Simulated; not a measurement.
Excitons in SiO2 (I2_12_12_1).

```
Si O
1.0
    -2.05770    2.21005    7.78620
     2.05770   -2.21005    7.78620
     2.05770    2.21005   -7.78620
Si O
4 8
Direct
  0.56079 0.81079 0.75000
  0.93921 0.68921 0.25000
  0.81276 0.06276 0.75000
  0.68724 0.43724 0.25000
  0.70040 0.36796 0.81149
  0.05647 0.88891 0.68851
  0.79960 0.61109 0.66757
  0.44353 0.13204 0.83243
  0.25000 0.57942 0.32942
  0.75000 0.92058 0.17058
  0.56306 0.75000 0.31306
  0.93694 0.25000 0.18694
```

Geometry: measured cell, ions relaxed with LDA. The runs that relaxed it are not among those shown. PAW set soft_2, made with PBE.

A Bethe-Salpeter run (LDA orbitals; 8×8×8 mesh, bands v9 to c6, scissors 3.088 eV, screening to 150 eV, broadening 0.15 eV) has a direct gap of 8.53 eV among its transition levels and RPA ε∞ of 2.32, 2.58 and 2.64.

Predict the lowest singlet and triplet excitons.

The lowest singlet lies at 7.522 eV, 1.009 eV below the direct gap of 8.532 eV and is bright. The lowest triplet lies 238 meV below the lowest singlet; electron-hole exchange lifts the singlet. Averaged over the axes and within the window, the tallest peak of ε₂ lies at 12.1 eV without the electron-hole interaction and at 9.5 eV with it (not always the same feature), and its height goes from 1.8 to 1.6; the share of the area under ε₂ that lies below the direct gap goes from 1 % (broadening alone) to 16 %. One cell of this mesh carries a screened Coulomb term of about 0.39 eV (Madelung constant of a cube times e² over ε∞ and the supercell's size, a rough estimate for this lattice), and the binding is 2.6 times that, so the term does not set it; only a second mesh can show it settled.

Limits: static screening, a rigid shift from a G0W0 run not at the basis limit.

Measured cost: 4 min on 1 × NVIDIA GB200 with 16 threads of Arm Neoverse V2, shared host (G0W0 and BSE, LDA, SiO2, 12 atoms, k-mesh 8×8×8, cutoff 420 eV, 230 empty bands, screening cutoff 150 eV, plasmon pole).

[Paths, hosts, dates, memory and timing lines, banners, echoed tables and standing remarks are left out of the program output.]

[Logs are printed without paths, hosts, clocks, repeated set-up lines and the standing remarks that a program may print on its own settings, such as how far it seeks lower states.]

[Runs of the session that timed out or met a known fault of the program may be left out.]

[Cells called generated may have been cut or substituted from an entry of the Crystallography Open Database or the Materials Project.]

[Hosts, paths, dates, database ids (printed as entryN), source tags and the programs' standing remarks are cut or masked in the printed files.]
